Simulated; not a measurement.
CCl2F2, charge -1, doublet, at the geometry of the source list (a state made from the parent by changing its charge; the spin is typed, not shown lowest) (a gas-phase anion, which may not be bound at this level); HF/STO-3G.

Here is a job for the program.
Input for the program:
```yaml
crystal:
  periodic: [false, false, false]
  atoms:
    - {symbol: F, position_ang: [-0.06370000, -0.92590000, -1.02210000]}
    - {symbol: C, position_ang: [-0.00730000, -0.08000000, 0.00410000]}
    - {symbol: F, position_ang: [-0.09460000, -0.81350000, 1.11140000]}
    - {symbol: Cl, position_ang: [-1.37300000, 1.04080000, -0.07470000]}
    - {symbol: Cl, position_ang: [1.53870000, 0.77860000, -0.01870000]}
basis:
  gaussian:
    orbitals: STO-3G
    point_charges:
      - {charge: 0.5, position_ang: [-2.5861, 3.2027, -2.3187]}
hamiltonian:
  xc: hf
total_charge: -1
magnetization: {spin_polarized: true, initial_magnetization: 1}
```

The log (banner, timings and long lists left out):

```
Functional definition: HF
419 factors; integrals over basis functions are off by at most 2.6e-5 eV
mean field evaluation 1: about -31083.8872 eV, gradient 2.1e1 eV
mean field evaluation 2: about -31084.1308 eV, gradient 2.2e1 eV
mean field evaluation 4: about -31087.8693 eV, gradient 1.9e0 eV
mean field evaluation 8: about -31087.9578 eV, gradient 2.2e-3 eV
mean field evaluation 16: about -31086.1196 eV, gradient 5.7e-1 eV
mean field -31087.95316841 eV, -1142.4612067677 hartree, gradient 1.5e-5 eV, S^2 0.757290; 0 other end points of the search recorded, 0 dependent functions left out
reference -31087.95316841 eV, -1142.4612067677 hartree; 30, 29 occupied and 3, 4 virtual orbitals, 419 factors
Total energy: -31087.95316841 eV, -1142.4612067677 hartree
```
